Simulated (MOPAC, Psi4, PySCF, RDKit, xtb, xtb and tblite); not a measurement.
Two geometries of C3H3NO, SMILES C(C#N)C=O, singlet, relaxed at GFN2-xTB with one dihedral held; other torsions can differ between them too.

Structure A

```
8

N      2.4070     0.6083    -0.2066
C      1.3867     0.1163    -0.0658
C      0.1026    -0.5176     0.1107
C     -1.0337     0.4587     0.3462
O     -0.9506     1.6465     0.3939
H      0.1505    -1.2012     0.9649
H     -0.1336    -1.1113    -0.7787
H     -2.0008    -0.0673     0.4766
```

Structure B

```
8

N     -2.3423     0.6921    -0.0928
C     -1.3492     0.1329    -0.0251
C     -0.0910    -0.5685     0.0616
C      0.9963     0.4420     0.3789
O      1.4498     0.6221     1.4673
H     -0.1615    -1.3063     0.8657
H      0.1074    -1.0591    -0.8938
H      1.3151     1.0351    -0.4979
```

Task: Which is lower in energy at the level Psi4 1.11 with DF-MP2 (frozen core)/cc-pVTZ // GFN2-xTB, and by how much?

Result: A is lower, by 3.17 kJ/mol (dihedral C2–C3–C4–O5: 0° in A, 100° in B).

E(B) − E(A) in kJ/mol at the other levels, on the same two geometries: GFN2-xTB (xtb and tblite) -4.71; MMFF94 // GFN2-xTB (RDKit) -3.18; PBE/def2-TZVP // GFN2-xTB (Psi4) 2.54; PBE-D3(BJ)/def2-TZVP // GFN2-xTB (Psi4) 2.53; wB97X-D/def2-TZVP // GFN2-xTB (Psi4) 2.65; HF/cc-pVTZ // GFN2-xTB (Psi4) 2.55; UFF // GFN2-xTB (RDKit) -10.58; AM1, restricted, heats of formation // GFN2-xTB (MOPAC) -1.08; PM3, restricted, heats of formation // GFN2-xTB (MOPAC) -0.42; GFN1-xTB // GFN2-xTB (xtb) -3.15; restricted B3LYP/6-31G*, spherical d // GFN2-xTB (PySCF) 3.95; restricted Hartree-Fock/6-31G*, spherical d // GFN2-xTB (PySCF) 3.82; restricted B3LYP/LANL2DZ // GFN2-xTB (PySCF) 3.59; restricted Hartree-Fock/LANL2DZ // GFN2-xTB (PySCF) 3.29.
